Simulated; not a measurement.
One start relaxed at several levels (unnamed code in def2-TZVP; the program runs unrestricted): Al(Me)2(OH2), multiplicity 2.

```xyz
12

Al     0.4121     0.7018     0.5898
C      1.7014     0.0408    -0.8649
H      1.6764    -1.0510    -0.9843
H      2.7252     0.2779    -0.5343
H      1.5936     0.4498    -1.8535
C     -0.8091    -0.6215     1.5298
H     -1.1436    -1.4597     0.9026
H     -1.7223    -0.1901     1.9776
H     -0.2948    -1.0698     2.3353
O     -1.1126     1.0697    -0.7973
H     -1.0396     1.1274    -1.7531
H     -1.9867     0.7248    -0.5477
```
Charge 0, spin multiplicity 2.

Bonds are judged by distance (1.2 times the sum of covalent radii, 1.32 for bridging hydrogen, 1.5 where pieces are held stiffly; atoms across a flat four-ring of two O, N, S or halogen bridges, and doubly bridged s-block atoms, are not joined).

The multiplicity alone is fixed; the levels may sit in different spatial states.

```csv
level,first stationary point,lowering from it (kcal/mol),final structure,point group,Al–C bonds (Å),Al–O bonds (Å),C–H bonds (Å),lowest mode (cm⁻¹),"rough cost (core-s, shared machine)"
PBE,minimum,0.0,"same bonds, pyramidal, angles summing to 308°",Cs,2.000,2.115,1.102 to 1.106,36,500
r2SCAN,minimum,0.0,"same bonds, pyramidal, angles summing to 307°",Cs,1.987,2.072,1.095 to 1.100,49,700
B3LYP (VWN5),minimum,0.0,"same bonds, pyramidal, angles summing to 310°",C1,1.994 to 1.995,2.102,1.094 to 1.099,38,600
PBE0,minimum,0.0,"same bonds, pyramidal, angles summing to 308°",Cs,?,?,?,55,700
```

**Question.** Estimate the withheld PBE0 entries.

**Answer.** 
- PBE0, Al–C bonds (Å): 1.988
- PBE0, Al–O bonds (Å): 2.081
- PBE0, C–H bonds (Å): 1.095 to 1.098

No other multiplicity that converged ends lower. At the end point <S²> = 0.75.
